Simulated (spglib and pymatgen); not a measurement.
**TiSiOs in Ima2**

Space group Ima2 (No. 46); a = 7.0968 Å, b = 11.1722 Å, c = 6.4741 Å, α = β = γ = 90.00°

| atom | site | symmetry | x | y | z |
|---|---|---|---|---|---|
| Ti | 4b | m.. | 0.2500 | 0.1961 | 0.2941 |
| Ti | 4b | m.. | 0.7500 | 0.2238 | 0.2691 |
| Ti | 4b | m.. | 0.2500 | 0.5035 | 0.4168 |
| Si | 4b | m.. | 0.2500 | 0.5319 | 0.0071 |
| Si | 8c | 1 | 0.0071 | 0.3327 | 0.4954 |
| Os | 4a | ..2 | 0.0000 | 0.0000 | 0.2448 |
| Os | 8c | 1 | 0.0355 | 0.3730 | 0.1242 |

Problem. List all atoms of the conventional cell.

Solution. 36 atoms, in fractional coordinates:

| atom | x | y | z |
|---|---|---|---|
| Ti | 0.2500 | 0.1961 | 0.2941 |
| Ti | 0.2500 | 0.3039 | 0.7941 |
| Ti | 0.7500 | 0.6961 | 0.7941 |
| Ti | 0.7500 | 0.8039 | 0.2941 |
| Ti | 0.2500 | 0.7238 | 0.7691 |
| Ti | 0.2500 | 0.7762 | 0.2691 |
| Ti | 0.7500 | 0.2238 | 0.2691 |
| Ti | 0.7500 | 0.2762 | 0.7691 |
| Ti | 0.2500 | 0.5035 | 0.4168 |
| Ti | 0.2500 | 0.9965 | 0.9168 |
| Ti | 0.7500 | 0.0035 | 0.9168 |
| Ti | 0.7500 | 0.4965 | 0.4168 |
| Si | 0.2500 | 0.5319 | 0.0071 |
| Si | 0.2500 | 0.9681 | 0.5071 |
| Si | 0.7500 | 0.0319 | 0.5071 |
| Si | 0.7500 | 0.4681 | 0.0071 |
| Si | 0.0071 | 0.1673 | 0.9954 |
| Si | 0.0071 | 0.3327 | 0.4954 |
| Si | 0.4929 | 0.1673 | 0.9954 |
| Si | 0.4929 | 0.3327 | 0.4954 |
| Si | 0.5071 | 0.6673 | 0.4954 |
| Si | 0.5071 | 0.8327 | 0.9954 |
| Si | 0.9929 | 0.6673 | 0.4954 |
| Si | 0.9929 | 0.8327 | 0.9954 |
| Os | 0.0000 | 0.0000 | 0.2448 |
| Os | 0.0000 | 0.5000 | 0.7448 |
| Os | 0.5000 | 0.0000 | 0.2448 |
| Os | 0.5000 | 0.5000 | 0.7448 |
| Os | 0.0355 | 0.1270 | 0.6242 |
| Os | 0.0355 | 0.3730 | 0.1242 |
| Os | 0.4645 | 0.1270 | 0.6242 |
| Os | 0.4645 | 0.3730 | 0.1242 |
| Os | 0.5355 | 0.6270 | 0.1242 |
| Os | 0.5355 | 0.8730 | 0.6242 |
| Os | 0.9645 | 0.6270 | 0.1242 |
| Os | 0.9645 | 0.8730 | 0.6242 |

Coordinates from mp-1105654 of the Materials Project (computed, not measured). Analysis: spglib and pymatgen, 0.01 Å.
